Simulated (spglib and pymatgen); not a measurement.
Simulated powder pattern, Co Kα, λ = 1.79026 Å (kinematic, ideal powder, no thermal factors, no anomalous dispersion; the 14 strongest lines at most, above 1 %, up to 2θ = 90°):

```tsv
2θ (°)	I/Imax (%)
18.01	15
24.70	14
36.48	16
38.14	37
39.32	16
42.48	100
43.49	47
44.56	82
56.33	13
64.02	19
68.20	13
69.78	24
71.58	14
87.63	15
```

Problem. Pick the candidate that matches the pattern.
A) DyZrSb, I4/mmm (No. 139), a = b = 4.2680 Å, c = 16.6186 Å, α = β = γ = 90.00°
B) Zr10(AlSb)3, P-62m (No. 189), a = b = 8.3691 Å, c = 5.7200 Å, α = β = 90.00°, γ = 120.00°
C) Zr6Al2Fe, P-62m (No. 189), a = b = 7.9446 Å, c = 3.3119 Å, α = β = 90.00°, γ = 120.00°
D) ZrAlFe4, F-43m (No. 216), a = b = c = 6.8677 Å, α = β = γ = 90.00°

Solution. B, Zr10(AlSb)3, P-62m (No. 189), a = b = 8.3691 Å, c = 5.7200 Å, α = β = 90.00°, γ = 120.00°

Other candidates: DyZrSb, DFT-relaxed, Materials Project mp-5068; ZrAlFe4, DFT-relaxed, Materials Project mp-1215319; Zr6Al2Fe, DFT-relaxed, Materials Project mp-11038.

The structure is the DFT-relaxed one (GGA, GGA+U or r2SCAN) of Materials Project entry mp-1215683. By spglib and pymatgen, symprec 0.01 Å.
